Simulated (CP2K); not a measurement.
Band structure of LuPd (P1, 2 atoms in the cell).

```
LuPd
1.0
    3.40963     0.00000     0.00000
    0.00000     3.40963     0.00000
    0.00000     0.00000     3.40963
Lu Pd
1 1
Direct
  0.00334   0.00594   0.00051
  0.49666   0.49406   0.49950
```

Computed with LDA (Pade form), GPW, DZVP-MOLOPT-SR-GTH basis, GTH-PADE potentials (GTH_POTENTIALS) (CP2K 2026.2).

Settings: CUTOFF = 500 Ry; REL_CUTOFF = 50 Ry; SMEAR/METHOD = GAUSSIAN; SIGMA = 0.136 eV; KPOINTS/SCHEME = MONKHORST-PACK 7 7 7; XC_FUNCTIONAL = PADE; Lu/BASIS_SET = DZVP-MOLOPT-SR-GTH; Lu/POTENTIAL = GTH-PADE-q25; Pd/BASIS_SET = DZVP-MOLOPT-SR-GTH; Pd/POTENTIAL = GTH-PADE-q18; METHOD = GPW; EPS_DEFAULT = 1e-10; EXTRAPOLATION = USE_GUESS; NGRIDS = 5.

The starting cell comes from a database of computed structures (which also holds hypothetical and non-ambient phases and stackings), without a prior relaxation at this level. Its atoms were displaced at random from the sites of space group no. 221. Spin-orbit coupling is off. Spin polarisation is off. Values carry the incompleteness of an atom-centred basis.

Levels in eV from the Fermi level, bands 18 to 23:
```tsv
point	18	19	20	21	22	23
Γ	-4.37	-2.69	-2.69	-2.69	1.83	1.84
X	-3.47	-2.80	-2.80	-2.37	-0.66	0.53
M	-3.42	-3.42	-1.87	-0.61	1.08	1.09
R	-3.48	-1.84	-1.84	-1.06	-1.06	-1.06
```

Bands cross the Fermi level along this path, so the cell is metallic at this level.

Higher empty bands are left out: an atom-centred basis made for the valence describes them poorly.
